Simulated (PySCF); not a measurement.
Gas-phase reaction: H₂Se + O₂ = SeO₂ + H₂

Energies from PySCF, thermal terms from the rigid-rotor harmonic-oscillator model, ideal gas at 1 bar. † marks an energy on the PBE0/def2-TZVP geometry and frequencies; other levels use their own. MP2 and CCSD(T) freeze the core. 6-31G* has spherical d functions here. Open shells (unrestricted): O₂ (multiplicity 3); the rest are closed-shell singlets. B3LYP is the form with VWN-RPA correlation. Se: all electrons, no relativistic terms. MP2 isn't extrapolated to the basis-set limit. CCSD(T) isn't extrapolated to the basis-set limit. Warning, large T1 diagnostic: SeO₂ (CCSD(T)/def2-SVP†).

```json
[
 {"level": "B3LYP/6-31G*", "ΔH°(298 K), kJ": "-58"},
 {"level": "BLYP/def2-TZVP†", "ΔH°(298 K), kJ": "-136"},
 {"level": "CCSD(T)/def2-SVP†", "ΔH°(298 K), kJ": "(withheld)"},
 {"level": "HF/def2-TZVP†", "ΔH°(298 K), kJ": "(withheld)"},
 {"level": "M06-2X/def2-TZVP†", "ΔH°(298 K), kJ": "(withheld)"},
 {"level": "MP2/def2-SVP†", "ΔH°(298 K), kJ": "-85"},
 {"level": "PBE0/def2-QZVP†", "ΔH°(298 K), kJ": "(withheld)"},
 {"level": "PBE0/def2-TZVP", "ΔH°(298 K), kJ": "-80"}
]
```

Q: What belongs in the gaps?

A: 
- CCSD(T)/def2-SVP†, ΔH°(298 K), kJ: -40
- HF/def2-TZVP†, ΔH°(298 K), kJ: 65
- M06-2X/def2-TZVP†, ΔH°(298 K), kJ: -89
- PBE0/def2-QZVP†, ΔH°(298 K), kJ: -88
